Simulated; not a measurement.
The volume per atom in a series of structures.

Cell A: Nb5Si3 (I4/mcm), 16 atoms in the cell; spin state with PBE: run without spin, k-point mesh 6×6×6 on the run's own vectors.
```
Nb5Si3
1.0
    6.60062     0.00000     0.00000
    0.00000     6.60062     0.00000
   -3.30031    -3.30031     5.96246
Nb Si
10 6
Direct
  0.01713   0.51713   0.70196
  0.98287   0.48287   0.29804
  0.18483   0.01713   0.70196
  0.81517   0.98287   0.29804
  0.68483   0.18483   0.70196
  0.31517   0.81517   0.29804
  0.51713   0.68483   0.70196
  0.48287   0.31517   0.29804
  0.50000   0.50000   0.00000
  0.00000   0.00000   0.00000
  0.12925   0.37075   0.00000
  0.87075   0.62925   0.00000
  0.62925   0.12925   0.00000
  0.37075   0.87075   0.00000
  0.75000   0.75000   0.50000
  0.25000   0.25000   0.50000
```

Cell B: Nb5Si3 (P6₃/mcm), 16 atoms in the cell; this is a cell whose start was taken from, or built on, an entry of a structure database, and that this text hasn't matched to a measured one; spin state with PBE: run without spin, k-point mesh 6×6×6 on the run's own vectors.
```
Nb5Si3
1.0
    0.00000     0.00000     5.27902
    7.56991     0.00000     0.00000
   -3.78495     6.55573     0.00000
Nb Si
10 6
Direct
  0.75000   0.74972   0.00000
  0.25000   0.25028   0.00000
  0.25000   0.74972   0.74972
  0.75000   0.25028   0.25028
  0.75000   0.00000   0.74972
  0.25000   0.00000   0.25028
  0.50000   0.66667   0.33333
  0.50000   0.33333   0.66667
  0.00000   0.33333   0.66667
  0.00000   0.66667   0.33333
  0.25000   0.60712   0.00000
  0.75000   0.39288   0.00000
  0.75000   0.60712   0.60712
  0.25000   0.39288   0.39288
  0.25000   0.00000   0.60712
  0.75000   0.00000   0.39288
```

Plane-wave PAW calculations with the program, its default PAW set. Each column's cells are at rest at that level. No structure search was made; lower ones may exist. The meshes named are those of the closing points.

Values (Å³):

```tsv
system	PBE	r2SCAN (own geometry)
A	16.24	16.11
B	16.37	16.23
```

With PBE the value of B exceeds that of A by 0.13 Å³. With r2SCAN (own geometry) the value of B exceeds that of A by 0.12 Å³.
